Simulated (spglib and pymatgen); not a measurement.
**HoSiPd2 in Pnma**

Space group Pnma (No. 62); a = 7.2770 Å, b = 6.9296 Å, c = 5.4959 Å, α = 90.00°, β = 90.00°, γ = 90.00°

```csv
atom,site,symmetry,x,y,z
Ho,4c,.m.,0.0285,0.2500,0.6423
Si,4c,.m.,0.3777,0.2500,0.3577
Pd,8d,1,0.1777,0.0518,0.0932
```

In the conventional cell, repeated periodically, the Pd atom at (0.1777, 0.0518, 0.0932) of the first cell is replaced by Sc; no atom relaxes.

### Question
Which space group has the crystal after this change?

### Answer
Triclinic, point group 1 (order 1, from 8), Pearson symbol aP16. (No energy is implied.) Sites in one of the equivalent settings:

Space group P1 (No. 1); a = 5.496 Å, b = 6.930 Å, c = 7.277 Å, α = β = γ = 90.00°

```
atom  site  symmetry       x       y       z
----  ----  --------  ------  ------  ------
Ho      1a         1  0.6423  0.2500  0.0285
Ho      1a         1  0.3577  0.7500  0.9715
Ho      1a         1  0.1423  0.7500  0.4715
Ho      1a         1  0.8577  0.2500  0.5285
Si      1a         1  0.3577  0.2500  0.3777
Si      1a         1  0.6423  0.7500  0.6223
Si      1a         1  0.8577  0.7500  0.1223
Si      1a         1  0.1423  0.2500  0.8777
Pd      1a         1  0.0932  0.4482  0.1777
Pd      1a         1  0.9068  0.5518  0.8223
Pd      1a         1  0.5932  0.5518  0.3223
Pd      1a         1  0.4068  0.4482  0.6777
Pd      1a         1  0.4068  0.0518  0.6777
Pd      1a         1  0.5932  0.9482  0.3223
Sc      1a         1  0.9068  0.9482  0.8223
Pd      1a         1  0.0932  0.0518  0.1777
```

The structure is the DFT-relaxed one (GGA, GGA+U or r2SCAN) of Materials Project entry mp-1105686. Worked out with spglib and pymatgen to 0.01 Å.
